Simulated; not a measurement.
# Gaps and forces of twisted h-SiC/h-AlN monolayer on bilayer, 27.80° (78 atoms) up the ladder of functionals, part 3 of 3

What does exact exchange change in twisted h-SiC/h-AlN monolayer on bilayer, 27.80° (78 atoms)?

Kohn-Sham DFT, PBE+D4, PAW (set soft_2), plane waves.

The cell: 26 Si, 26 C, 13 Al and 13 N. Only the Γ point is sampled, in a cell whose shortest periodic width is 10 Å.

So far. Step 8 (Functional PBE0+D4): Forces differ from the reference by 16 meV/Å r.m.s., 4.8 % of their size; the gap by +1.6 eV. It took 4 min and 19 cycles; the reference's time can't be set against it, since the two runs asked for unlike analyses. The program warns that the dispersion model switches parameters near this geometry, so part of the change in forces and pressure may be an artefact.

### 10. Functional B3LYP+D4

B3LYP mixes in a fifth of exact exchange at all ranges, with LYP correlation. Besides, the parameters of the dispersion term change with the functional.

This step: Kohn-Sham DFT, B3LYP+D4, PAW (set soft_2), plane waves.

input.yaml

```yaml
crystal:
  lattice:
    - [11.2313, 0.0, 0.0]
    - [-5.61565, 9.72659, 0.0]
    - [0.0, 0.0, 18.58]
  atoms:
    [... the 78 atom lines of step 2 ...]
kpoints:
  mp_grid: { grid: [1, 1, 1] }
hamiltonian:
  xc: b3lyp
  dispersion: d4
scf:
  occupations: { method: fixed }
output:
  forces: true
  populations: true
  dos:
    method: { smearing: { sigma: 0.08 } }
    de: 0.1
    projected:
      site_lists:
        Al: [Al]
        C: [C]
        "N": ["N"]
        Si: [Si]
        layer_1: [0, 1, 2, 3, 4, 5, 6, 7, 8, 9, 10, 11, 12, 13, 14, 15, 16, 17, 18, 19, 20, 21, 22, 23, 24, 25]
        layer_2: [26, 27, 28, 29, 30, 31, 32, 33, 34, 35, 36, 37, 38, 39, 40, 41, 42, 43, 44, 45, 46, 47, 48, 49, 50, 51]
        layer_3: [52, 53, 54, 55, 56, 57, 58, 59, 60, 61, 62, 63, 64, 65, 66, 67, 68, 69, 70, 71, 72, 73, 74, 75, 76, 77]
  eigenvalues: true
```

Started as:

```sh
$ dft run input.yaml --threads 4 --pin off --max-ram 8192MiB --backend cpu --events-out ev --progress --plain --runs-dir out
```

Numbers of over 12 decimals in the logs are rounded to 6 here.

Log:

```text
[...]
Crystal: 78 atoms, lattice volume = 2029.721 Å³
Basis set: ecut = 420 eV, 39681 PW (Γ), exchange–correlation on 160×160×250 points (8 copies of the dense FFT grid, shifted against one another)
Bands: 234, of which v1, the nominal top of the filled ones, is band 156 counted from 1 (155 counted from 0)
Symmetry: 1 space group operations
[...]
k-points: 1
[...]
SCF iter   1: F=—  HF=-35249.797743 eV  |F-HF|=—  |Δ(HF+E_count)|=         —  Δρ=9.96e-3  dr2=2.26e0  ethr=1.77e-3  ⟨swp⟩=11.0  Hψ=1486  notcnv=0
[...]
SCF iter   5: F=—  HF=-35249.214133 eV  |F-HF|=—  |Δ(HF+E_count)|=   5.28e-4  Δρ=2.18e-4  dr2=1.44e-3  ethr=5.99e-6  ⟨swp⟩=9.0  Hψ=804  notcnv=0
SCF iter   6: F=-35249.214786 eV  HF=-35249.214514 eV  |F-HF|=2.72e-4  |Δ(HF+E_count)|=   3.81e-4  Δρ=1.11e-4  dr2=2.12e-4  ethr=4.63e-7  ⟨swp⟩=9.0  Hψ=782  notcnv=0
SCF 1 stopped early in 6 iterations: F = -35249.214786 eV  dr2 = 2.12e-4
[...]
Frozen-core exchange: fock
SCF iter   1: F=—  HF=-35287.964483 eV  |F-HF|=—  |Δ(HF+E_count)|=         —  Δρ=3.31e-3  dr2=2.14e-1  ethr=6.80e-7  ⟨swp⟩=13.0  Hψ=1596  notcnv=0
[...]
SCF iter   8: F=—  HF=-35287.996007 eV  |F-HF|=—  |Δ(HF+E_count)|=   1.84e-4  Δρ=4.19e-5  dr2=6.25e-5  ethr=7.37e-9  ⟨swp⟩=10.0  Hψ=841  notcnv=0
SCF iter   9: F=-35287.995999 eV  HF=-35287.995992 eV  |F-HF|=6.36e-6  |Δ(HF+E_count)|=   1.47e-5  Δρ=5.65e-6  dr2=7.52e-6  ethr=7.37e-9  ⟨swp⟩=4.0  Hψ=701  notcnv=0
SCF 2 stopped early in 9 iterations: F = -35287.995999 eV  dr2 = 7.52e-6
[...]
hybrid outer 1: dexx = +1.225e-1 eV, tail = 2.36e-5 eV
[...]
Frozen-core exchange: fock
SCF iter   1: F=—  HF=-35287.995680 eV  |F-HF|=—  |Δ(HF+E_count)|=         —  Δρ=9.38e-6  dr2=1.75e-6  ethr=3.78e-8  ⟨swp⟩=7.0  Hψ=613  notcnv=0
[...]
SCF iter   5: F=-35287.995680 eV  HF=-35287.995680 eV  |F-HF|=1.41e-9  |Δ(HF+E_count)|=   8.53e-9  Δρ=3.08e-7  dr2=9.44e-9  ethr=1.60e-11  ⟨swp⟩=5.0  Hψ=656  notcnv=0
SCF 3 converged in 5 iterations: F = -35287.995680 eV  dr2 = 9.44e-9
[...]
Free energy (F): -35287.995681 eV
Frozen-core exchange: fock
[...]
Internal energy: -35287.995681 eV  (E = F + TS)
E sigma→0 (E₀):  -35287.995681 eV
Fermi energy:    0.009483 eV
[...]
Σ components = -35287.995681   (vs F -35287.995681, Δ=0.00e0)
--- Forces (eV/Å), atoms counted from 1 ---
  atom   1  Si    -0.41645025    -0.04634976     0.01091218
  atom   2  C      0.25777766    -0.06636670     0.04438021
  atom   3  Si     0.01151411    -0.54702330     0.00354169
  atom   4  C     -0.18664173     0.37434087    -0.01752811
[...]
atom  78  N     -0.06784713    -0.39792150    -0.01870697
  max |Σ_I F_I| component: 5.33e-4 eV/Å
--- Band table (eV) ---
[...]
--- Löwdin populations: 78 sites ---
  site symbol       q [e]
     0     Si      2.8301
     1      C      5.0410
     2     Si      2.8343
[...]
77      N      6.1389
  spilling = 0.011883 (of n_electrons = 312.000000)
```

Run time: 4 min. Hardware: 4 threads of Arm Neoverse V1, shared host; peak memory 4.1 GiB.

Forces differ from the reference by 55 meV/Å r.m.s., 17 % of their size; the gap by +1.3 eV. It took 4 min and 20 cycles; the reference's time can't be set against it, since the two runs asked for unlike analyses. The program warns that the dispersion model switches parameters near this geometry, so part of the change in forces and pressure may be an artefact.

Runs without a result: functional HSE06+D4, support functions (refused); functional HSE06+D4, support functions (refused).

### 11. Cost against change

Each row is set against the plane-wave reference (Kohn-Sham DFT, PBE+D4, PAW (set soft_2), plane waves; r.m.s. force component 0.332 eV/Å). Times are for 4 threads of Arm Neoverse V1, shared host. The reference's time includes grids, which some other runs skip.

```
                            run  Δ force, r.m.s. (meV/Å)  share of r.m.s. force (%)  Δ gap (eV)  cycles   time  host memory (GiB)
                      reference                        -                          -           -       9   25 s                1.9
          functional HSE06+D4 ‡                     16.1                       4.85       0.844      19  4 min                4.2
functional r2SCAN+D4 (500 eV) ‡                     45.2                       13.6       0.275       9   68 s                6.1
 functional LDA (no dispersion)                     34.2                       10.3     -0.0368       9   20 s                1.7
           functional PBE0+D4 ‡                     15.8                       4.76        1.57      19  4 min                4.2
         functional PBEsol+D4 ‡                     18.9                       5.69     -0.0327       9   22 s                1.9
          functional B3LYP+D4 ‡                     54.9                       16.5        1.32      20  4 min                4.1
```

‡ The program warns that the dispersion model switches parameters near this geometry, so part of these differences may be an artefact.

### 12. The reference in detail

The comparisons rest on this run, so its electronic structure is set out here.

Length of the force by element:

```
element  coordination  atoms  mean length of the force (eV/Å)  spread  least   most
     Al           all     13                            0.528   0.254  0.276   1.05
      C           all     26                            0.511   0.213  0.144   1.11
      N           all     13                            0.493   0.190  0.242  0.882
     Si           all     26                            0.578   0.203  0.206  0.979
```

Löwdin charges by element (they lack the spilled electrons, 0.045 e an atom on average):

```
element  coordination  atoms  mean charge (e)  spread  least    most
     Al           all     13             1.15  0.0037   1.15    1.16
      C           all     26           -0.995  0.0083  -1.01  -0.983
      N           all     13            -1.09  0.0046  -1.10   -1.08
     Si           all     26             1.10  0.0133   1.07    1.12
```

By region:

```
 region  atoms  mean length of the force (eV/Å)
layer 1     26                            0.536
layer 2     26                            0.554
layer 3     26                            0.511
```

States in the cell by windows of 1 eV, zero at the Fermi level; the larger projections on atomic orbitals stand beside the total:

```
from (eV)  to (eV)  total  layer 1   C p  layer 2  layer 3  Si p   N p
      -14      -13   15.6      1.3   0.1      1.8     12.4   0.3   0.1
      -13      -12   35.0     11.0   1.4     11.5     12.2   4.8   0.0
      -12      -11    9.6      9.0   0.3      0.5      0.0   3.1   0.0
      -11      -10   14.4      2.9   0.4     11.4      0.0   4.7   0.0
      -10       -9    0.0      0.0   0.0      0.0      0.0   0.0   0.0
       -9       -8    1.7      1.6   0.9      0.1      0.0   0.2   0.0
       -8       -7   22.3     10.4  11.5     11.7      0.0   2.8   0.0
       -7       -6    0.0      0.0   0.0      0.0      0.0   0.0   0.0
       -6       -5   14.1     11.6   7.5      1.9      0.4   2.5   0.3
       -5       -4   46.1     13.2  19.6     20.7     11.8   9.7   8.0
       -4       -3   34.0     12.8  12.0      8.0     12.8   8.4   9.1
       -3       -2   42.0     10.1  16.4     14.2     17.3   7.4  12.6
       -2       -1   42.4     11.8  17.3     10.8     19.1   5.2  16.2
       -1        0   30.6      5.1  11.9      9.2     15.4   2.4  14.1
        0        1    0.8      0.1   0.4      0.4      0.4   0.1   0.4
        1        2    0.5      0.3   0.1      0.1      0.0   0.3   0.0
        2        3   21.4     10.5   3.1      7.3      1.8  14.0   0.3
        3        4   10.2      3.2   1.1      3.6      1.2   3.7   0.2
        4        5   48.2     20.7   8.1      9.6      7.5  10.6   1.1
```

The curve was stored every 0.100 eV, coarse against its broadening of 0.08 eV, so these counts are rough.

With fixed occupations the program's Fermi level is the highest filled level; weight inside the gap is the broadening of levels at its edges.

Between -15 and -14 eV lie 3 more states.

The levels nearest the highest filled one (over half full), pooled over k-points and spins:

```
level less the highest filled one (eV)  occupation
                                -0.367           2
                                -0.263           2
                                -0.255           2
                               -0.0876           2
                                -0.066           2
                                     0           2
                                  2.08           0
                                  2.13           0
                                  2.13           0
                                  2.18           0
                                  2.20           0
                                  2.24           0
```

Planar average of the electrostatic potential energy along the normal, with the Fermi level as zero, after a running mean with a triangular window 4 Å wide at its base:

```
height (Å)  potential energy (eV)
       0.0                   4.91
       0.6                   4.89
       1.0                   4.87
       1.6                   4.85
       2.1                   4.82
       2.7                   4.76
       3.1                   4.62
       3.7                   3.84
       4.2                   2.16
       4.8                  -1.43
       5.2                  -4.33
       5.8                  -7.13
       6.4                  -6.64
       6.8                  -4.71
       7.4                  -2.99
       7.9                  -3.09
       8.5                  -5.01
       8.9                  -6.71
       9.5                  -6.45
      10.0                  -4.38
      10.6                  -1.55
      11.0                  -0.49
      11.6                  -1.13
      12.0                  -2.50
      12.6                  -3.38
      13.2                  -1.95
      13.7                  -0.02
      14.3                   2.59
      14.7                   4.00
      15.3                   4.81
      15.8                   4.95
      16.4                   4.98
      16.8                   4.98
      17.4                   4.96
      17.8                   4.94
      18.4                   4.92
```

Electrostatic potential energy in the ca plane at fractional y = 0.049, with atoms of C and Si and N within 0.2 Å of it. With pseudopotentials it is smooth inside the atoms' cores, unlike the true potential.

Ten even steps from '0' (-31 eV) to '9' (6 eV), each cell a mean:
```
99999999999998889999755799999889999999999999
99999999999987679998744689998548999999999999
99999999999986578998644689995004999999999999
99999999999987678999877899996005999999999999
99999999999998889999733799998558999999999999
99999999999999999999500599986556899999999999
99999999999998889999722799985445799999999999
99999999999986468999988999986446899999999999
99999999999850006899999999998668999999999999
99999999999830005899999999999779999999999999
99999999999861026899988999999889999999999999
99999999999987678999877899986556899999999999
99999999999997689998633689974554799999999999
99999999999987579998633689974554799999999999
99999999999975357999766899986456899999999999
99999999999861016899988999998888999999999999
99999999999862026899988999999999999999999999
99999999999986568999766799999999999999999999
99999999999983148997300379998888999999999999
99999999999970017996100169998768999999999999
99999999999983148997200379998668999999999999
99999999999998789999755799999889999999999999
99999999999998889999733799999999999999999999
99999999999999899999711799999889999999999999
```
Columns run along c (18.6 Å; values clipped at the 3rd and 97th percentile), rows up along a (11.2 Å). Atoms in or near the plane, at fractional coordinates: C at (0.32, 0.18), Si at (0.49, 0.18), N at (0.68, 0.87).

Valence density in the ca plane at fractional y = 0.049, with atoms of C and Si and N within 0.2 Å of it. It is the smooth field of the valence electrons, not physical close to the nuclei.

Values in e/Å³, 13 rows by 16 columns, each cell a mean:
```
0.0 0.0 0.0 0.0 0.2 0.5 0.1 0.5 0.5 0.1 0.5 0.4 0.0 0.0 0.0 0.0
0.0 0.0 0.0 0.0 0.3 0.7 0.1 0.3 0.3 0.1 1.9 1.4 0.0 0.0 0.0 0.0
0.0 0.0 0.0 0.0 0.1 0.2 0.1 0.7 0.7 0.1 0.7 0.5 0.0 0.0 0.0 0.0
0.0 0.0 0.0 0.0 0.1 0.1 0.1 0.8 0.8 0.1 0.1 0.1 0.0 0.0 0.0 0.0
0.0 0.0 0.0 0.0 0.2 0.3 0.1 0.2 0.2 0.1 0.5 0.4 0.0 0.0 0.0 0.0
0.0 0.0 0.0 0.0 0.2 0.3 0.1 0.1 0.1 0.1 0.5 0.4 0.0 0.0 0.0 0.0
0.0 0.0 0.0 0.0 0.2 0.5 0.1 0.4 0.4 0.1 0.2 0.1 0.0 0.0 0.0 0.0
0.0 0.0 0.0 0.0 0.3 0.7 0.1 0.3 0.3 0.1 0.1 0.1 0.0 0.0 0.0 0.0
0.0 0.0 0.0 0.0 0.2 0.4 0.1 0.1 0.1 0.0 0.1 0.1 0.0 0.0 0.0 0.0
0.0 0.0 0.0 0.0 0.3 0.7 0.1 0.2 0.2 0.0 0.1 0.1 0.0 0.0 0.0 0.0
0.0 0.0 0.0 0.0 0.6 1.4 0.2 0.2 0.2 0.1 0.5 0.4 0.0 0.0 0.0 0.0
0.0 0.0 0.0 0.0 0.3 0.6 0.1 0.5 0.4 0.1 0.5 0.3 0.0 0.0 0.0 0.0
0.0 0.0 0.0 0.0 0.1 0.1 0.1 0.8 0.7 0.1 0.1 0.1 0.0 0.0 0.0 0.0
```
Columns run along c (18.6 Å), rows up along a (11.2 Å). Atoms in or near the plane, at fractional coordinates: C at (0.32, 0.18), Si at (0.49, 0.18), N at (0.68, 0.87).

Mean Löwdin charges: Al +1.15, C -0.99, N -1.09, Si +1.10 e (they miss 1.1 % of the electrons, so they add up to more than the cell's charge). The potential slopes across the vacuum by 0.038 eV/Å: the slab bears a dipole, and with periodic images along the normal there is no flat vacuum level to read.

### 13. Local order

Bonds and neighbours are counted at the geometry of the runs.

Normalised to the volume that the atoms fill. Pair distribution functions g(r), in bins of 0.2 Å:

```
r (Å)  total   C-C  C-Si  C-Al   C-N  Si-Si  Si-Al
 1.70   2.50  0.00  7.55  0.00  0.00   0.00   0.00
 1.90   1.96  0.00  5.85  0.00  0.00   0.00   0.00
 2.10   0.00  0.00  0.00  0.00  0.00   0.00   0.00
 2.30   0.00  0.00  0.00  0.00  0.00   0.00   0.00
 2.50   0.00  0.00  0.00  0.00  0.00   0.00   0.00
 2.70   0.00  0.00  0.00  0.00  0.00   0.00   0.00
 2.90   0.00  0.00  0.00  0.00  0.00   0.00   0.00
 3.10   3.10  8.88  0.60  0.00  0.00   8.89   0.00
 3.30   0.02  0.00  0.11  0.00  0.00   0.00   0.00
 3.50   0.89  0.00  1.91  0.55  0.55   0.00   0.55
 3.70   1.80  3.23  3.05  0.50  0.51   3.22   0.51
 3.90   0.25  0.00  0.00  0.67  0.67   0.00   0.67
 4.10   0.25  0.00  0.00  0.47  0.41   0.00   0.54
 4.30   0.29  0.00  0.00  0.72  0.84   0.00   0.66
 4.50   0.66  0.00  2.17  0.44  0.38   0.00   0.43
 4.70   1.64  0.64  4.18  0.30  0.30   0.49   0.30
 4.90   0.68  1.24  0.57  0.69  0.69   1.39   0.70
 5.10   0.15  0.00  0.00  0.25  0.25   0.00   0.25
 5.30   0.82  2.04  0.00  0.36  0.36   2.08   0.36
 5.50   0.57  0.94  0.00  0.62  0.66   0.91   0.66
 5.70   0.95  2.64  1.32  0.04  0.00   2.64   0.00
 5.90   0.23  0.00  0.00  0.58  0.58   0.00   0.58
 6.10   0.13  0.00  0.00  0.30  0.33   0.03   0.27
 6.30   1.15  2.23  1.10  0.31  0.28   2.21   0.34
 6.50   0.85  0.00  2.06  0.42  0.39   0.00   0.42
 6.70   0.29  0.00  0.00  0.67  0.84   0.00   0.74
 6.90   0.40  0.00  0.47  0.61  0.51   0.00   0.62
 7.10   0.51  0.06  1.02  0.53  0.40   0.02   0.35
```

Bonds by pair of elements; cutoffs follow the first minimum of g(r), held within bounds set by covalent radii, and pairs that aren't listed don't count as bonded:

```
pair A-B  cutoff (Å)  bonds  mean length (Å)  spread (Å)  shortest (Å)  B about A  A about B
    C-Si        2.23     78             1.80       0.013          1.77          3          3
    Al-N        2.25     39             1.80       0.015          1.77          3          3
```

How many atoms have how many bonded neighbours:

```
element  mean   3
     Al     3  13
      C     3  26
      N     3  13
     Si     3  26
```

By these cutoffs all Al atoms have 3, all C atoms have 3, all N atoms have 3 and all Si atoms have 3 bonded neighbours.

The surroundings of C8, which bears the longest force, nearest first, numbered as they follow in the input and with coordinates relative to it.

```
atom      x      y     z  distance (Å)  bonds  Löwdin charge (e)     Fx     Fy  Fz (eV/Å)
  C8   0.00   0.00  0.00          0.00      3              -0.98   1.04  -0.40       0.02
 Si7  -1.27   1.23  0.03          1.77      3               1.11  -0.37   0.65       0.08
 Si5  -0.41  -1.76  0.02          1.80      3               1.10  -0.29  -0.06       0.10
Si13   1.76   0.49  0.01          1.83      3               1.11  -0.57  -0.09       0.23
  C2  -3.01   0.73  0.03          3.10      3              -0.99   0.25  -0.08      -0.01
 C10  -0.83   2.99  0.02          3.11      3              -0.98   0.06  -0.41       0.01
 C26  -2.14  -2.26  0.01          3.11      3              -0.98   0.31  -0.19       0.00
 C16   2.18   2.23  0.03          3.12      3              -1.00   0.32  -0.18      -0.11
  C6   0.89  -3.01  0.01          3.14      3              -0.99   0.23   0.44       0.00
 C14   3.07  -0.74  0.03          3.16      3              -0.99  -0.56  -0.38      -0.12
Si31   0.02   0.00  3.21          3.21      3               1.08   0.47  -0.54      -0.30
```

The column of bonds counts only the pairs C-Si within 2.23 Å, Al-N within 2.25 Å; other neighbours, such as metal atoms beside each other in a compound, aren't counted, and periodic images can show an atom twice.

### 14. What came out

| Property | Result |
| --- | --- |
| free energy per atom | -449.4848 eV/atom |
| r.m.s. force component | 0.3323 eV/Å |
| gap (highest filled to lowest empty level) | 2.078 eV |
| wall time of the 7 DFT runs | 14 min |

What this shows: In order of size, the gap is 2.04 eV (LDA), 2.05 eV (PBEsol), 2.08 eV (PBE), 2.35 eV (r2SCAN), 2.92 eV (HSE06), 3.39 eV (B3LYP) and 3.65 eV (PBE0). The change to functional LDA (no dispersion) moves the forces by 34 meV/Å r.m.s. (10 %). Left aside here: functional HSE06+D4 (16 meV/Å), functional r2SCAN+D4 (500 eV) (45 meV/Å), functional PBE0+D4 (16 meV/Å), functional PBEsol+D4 (19 meV/Å) and functional B3LYP+D4 (55 meV/Å).

The highest filled and lowest empty levels differ by 2.08 eV at Γ alone; the mesh holds the band edges only if they fold onto it, so the gap at this level can be narrower or closed, while semilocal functionals tend to narrow gaps against experiment. With the cutoffs above, all Al atoms have 3, all C atoms have 3, all N atoms have 3 and all Si atoms have 3 bonded neighbours.

Caveats: The geometry was built by rule, was displaced at random and isn't relaxed at this level: its force components are 0.33 eV/Å r.m.s. The program warns that the dispersion model switches its C6 values near this geometry, which can put artefacts into forces and pressure. The slab bears a dipole and has periodic images along its normal, so a spurious field crosses the vacuum.

[Logs are printed without paths, hosts, clocks, repeated set-up lines and the standing remarks that a program may print on its own settings, such as how far it seeks lower states.]

[Hosts, paths, dates, database ids (printed as entryN), source tags and the programs' standing remarks are cut or masked in the printed files.]
